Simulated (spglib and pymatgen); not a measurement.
## HoPS: one structure

```yaml
crystal:
  lattice:
    - [5.33265, 0.00000, 0.00000]
    - [0.00000, 5.29446, 0.00000]
    - [0.00000, 0.00000, 16.64294]
  atoms:
    - { symbol: Ho, position: [0.98374, 0.25000, 0.86186] }
    - { symbol: Ho, position: [0.01626, 0.75000, 0.13814] }
    - { symbol: Ho, position: [0.51626, 0.75000, 0.36186] }
    - { symbol: Ho, position: [0.48374, 0.25000, 0.63814] }
    - { symbol: Ho, position: [0.51377, 0.25000, 0.14659] }
    - { symbol: Ho, position: [0.48623, 0.75000, 0.85341] }
    - { symbol: Ho, position: [0.98623, 0.75000, 0.64659] }
    - { symbol: Ho, position: [0.01377, 0.25000, 0.35341] }
    - { symbol: P, position: [0.79401, 0.46217, 0.49706] }
    - { symbol: P, position: [0.20599, 0.53783, 0.50294] }
    - { symbol: P, position: [0.70599, 0.53783, 0.99706] }
    - { symbol: P, position: [0.29401, 0.46217, 0.00294] }
    - { symbol: P, position: [0.29401, 0.03783, 0.00294] }
    - { symbol: P, position: [0.70599, 0.96217, 0.99706] }
    - { symbol: P, position: [0.20599, 0.96217, 0.50294] }
    - { symbol: P, position: [0.79401, 0.03783, 0.49706] }
    - { symbol: S, position: [0.98497, 0.25000, 0.68898] }
    - { symbol: S, position: [0.01503, 0.75000, 0.31102] }
    - { symbol: S, position: [0.51503, 0.75000, 0.18898] }
    - { symbol: S, position: [0.48497, 0.25000, 0.81102] }
    - { symbol: S, position: [0.51020, 0.25000, 0.31582] }
    - { symbol: S, position: [0.48980, 0.75000, 0.68418] }
    - { symbol: S, position: [0.98980, 0.75000, 0.81582] }
    - { symbol: S, position: [0.01020, 0.25000, 0.18418] }
```

Task: Give the reciprocal lattice vectors (with 2π) and the volume of the Brillouin zone.

Result: rows in 1/Å:
```
1.1782  0.0000  0.0000
0.0000  1.1867  0.0000
0.0000  0.0000  0.3775
```

Zone volume 0.5279 Å⁻³.

Task: Reduce the Γ-centred 8×8×3 Monkhorst–Pack mesh by symmetry and time reversal: how many points are left?

Result: 50 of 192.

The structure is the DFT-relaxed one (GGA, GGA+U or r2SCAN) of Materials Project entry mp-1190574. Analysis: spglib and pymatgen, 0.01 Å.
